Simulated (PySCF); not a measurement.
Gas-phase reaction: CrO2Cl2 + 4 FO ⇌ CrO2F2 + 2 ClF + 2 O2

Method: PySCF energies (xtb for GFN2) plus ideal-gas RRHO corrections (1 bar). † marks an energy on the PBE0/def2-TZVP geometry and frequencies; other levels use their own. CCSD(T) freezes the core. Open shells (unrestricted): FO (multiplicity 2, electronic degeneracy 4), O2 (multiplicity 3); the rest are closed-shell singlets. GFN2 has no spin-polarisation term. Spin-orbit splitting is ignored; it lowers the true energy and changes the entropy of FO. CCSD(T) isn't extrapolated to the basis-set limit; its ΔH°(298 K) is -845.8 kJ in def2-SVP and -869.0 kJ in def2-TZVPP. The harmonic model lacks anharmonicity and excited electronic states, which grow with temperature; levels with a mode under 35 cm⁻¹ are left out. Warning, large T1 diagnostic: CrO2Cl2, CrO2F2 (CCSD(T)/def2-SVP†, CCSD(T)/def2-TZVPP†).

ΔH° and ΔS° at 298 K: CCSD(T)/def2-SVP† -846 kJ, -46 J/K; CCSD(T)/def2-TZVPP† -869 kJ, -46 J/K; GFN2-xTB -824 kJ, -40 J/K; HF/def2-TZVP† -742 kJ, -46 J/K; M06-2X/def2-TZVP† -907 kJ, -46 J/K.

Q: With the heat capacities included, give log10 K (1 bar) at 600, 1000, 1200, 1400, 2500 K from CCSD(T)/def2-SVP†, CCSD(T)/def2-TZVPP†, GFN2-xTB, HF/def2-TZVP†, M06-2X/def2-TZVP†.

A: 
```tsv
T (K)	CCSD(T)/def2-SVP†	CCSD(T)/def2-TZVPP†	GFN2-xTB	HF/def2-TZVP†	M06-2X/def2-TZVP†
600	71.2	73.2	69.7	62.2	76.5
1000	41.6	42.9	40.9	36.2	44.8
1200	34.3	35.3	33.8	29.7	36.9
1400	29.0	29.8	28.6	25.1	31.3
2500	15.0	15.5	15.1	12.9	16.3
```
